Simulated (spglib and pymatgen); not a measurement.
## Er(AlCu)$_{6}$ in Immm

```cif
data_Al12Cu12Er2
_chemical_formula_sum 'Er2 Al12 Cu12'
_space_group_name_H-M_alt 'Immm'
_space_group_IT_number 71
_space_group_name_Hall '-I 2 2'
_cell_length_a 4.97331
_cell_length_b 8.51823
_cell_length_c 8.66204
_cell_angle_alpha 90.000
_cell_angle_beta 90.000
_cell_angle_gamma 90.000
loop_
_space_group_symop_operation_xyz
  'x, y, z'
  '-x, -y, -z'
  '-x, -y, z'
  'x, y, -z'
  'x, -y, -z'
  '-x, y, z'
  '-x, y, -z'
  'x, -y, z'
  'x+1/2, y+1/2, z+1/2'
  '-x+1/2, -y+1/2, -z+1/2'
  '-x+1/2, -y+1/2, z+1/2'
  'x+1/2, y+1/2, -z+1/2'
  'x+1/2, -y+1/2, -z+1/2'
  '-x+1/2, y+1/2, z+1/2'
  '-x+1/2, y+1/2, -z+1/2'
  'x+1/2, -y+1/2, z+1/2'
loop_
_atom_site_label
_atom_site_type_symbol
_atom_site_symmetry_multiplicity
_atom_site_Wyckoff_symbol
_atom_site_fract_x
_atom_site_fract_y
_atom_site_fract_z
_atom_site_occupancy
Er1 Er 2 a 0.00000 0.00000 0.00000 1
Al1 Al 4 i 0.00000 0.00000 0.34870 1
Al2 Al 4 g 0.00000 0.34565 0.00000 1
Al3 Al 4 j 0.50000 0.00000 0.20108 1
Cu1 Cu 8 k 0.25000 0.25000 0.25000 1
Cu2 Cu 4 h 0.50000 0.22915 0.00000 1
```

### Question
What layers does a cut along (010) meet, and what is the surface unit cell?

### Answer
Surface mesh 4.973 Å × 8.662 Å, angle 90.0°, area 43.08 Å². The stacking repeats (up to a lateral shift) every 4.259 Å. Layers (atoms within 0.1 Å grouped), per mesh:

```
layer  height (Å)   atoms  gap to next (Å)
-----  ----------  ------  ---------------
1            0.00      Al             0.64
2            0.64      Cu             0.18
3            0.81     Cu4             0.18
4            0.99      Cu             0.64
5            1.63      Al             1.31
6            2.94  Al4 Er             1.31
```

Coordinates from mp-1225071 of the Materials Project (computed, not measured). Analysis: spglib and pymatgen, 0.01 Å.
